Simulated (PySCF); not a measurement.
Gas-phase reaction: BF3 + BCl3 ⇌ 2 BClF + ClF

Computed with PySCF and rigid-rotor harmonic-oscillator thermochemistry at 1 bar. Table values come from the NASA 1993 polynomials. After a fit of one offset per element over all species, the range-separated, M06-2X, PBE0/def2-QZVP and CCSD(T)/def2-TZVPP enthalpies, where run, lie to one side of the table for BClF (+50 kJ/mol): a fault of the table's entry, another state or a shared error of the levels is possible; this was not checked at source. † marks an energy on the PBE0/def2-TZVP geometry and frequencies; other levels use their own. MP2 freezes the core. 6-31G* has spherical d functions here. Open shells (unrestricted): BClF (multiplicity 2); the rest are closed-shell singlets. B3LYP is the form with VWN-RPA correlation. For this reaction the table lies outside the span of B3LYP, CCSD(T), M06-2X, MP2, PBE0, r2SCAN, ωB97M-V, ωB97X-V in their largest bases here; which side is off was not settled. MP2 isn't extrapolated to the basis-set limit. The table's entry may be an old estimate for BClF, ClF (not checked at source).

```
level               ΔH°(298 K), kJ
------------------  --------------
table                        860.7
B3LYP/6-31G*                     …
HF/6-31G*                    910.2
HF/def2-TZVP†                    …
M06-2X/def2-TZVP†                …
MP2/def2-SVP†               1019.8
MP2/def2-TZVPP†                  …
PBE/def2-SVP                 953.8
PBE0/def2-SVP†               983.8
r2SCAN/def2-TZVP†            929.3
LDA/def2-TZVP†               985.6
ωB97X-V/def2-TZVP†           957.2
```

Question: What belongs in the gaps?

Answer: 
- B3LYP/6-31G*, ΔH°(298 K), kJ: 950.2
- HF/def2-TZVP†, ΔH°(298 K), kJ: 886.5
- M06-2X/def2-TZVP†, ΔH°(298 K), kJ: 954.6
- MP2/def2-TZVPP†, ΔH°(298 K), kJ: 991.6
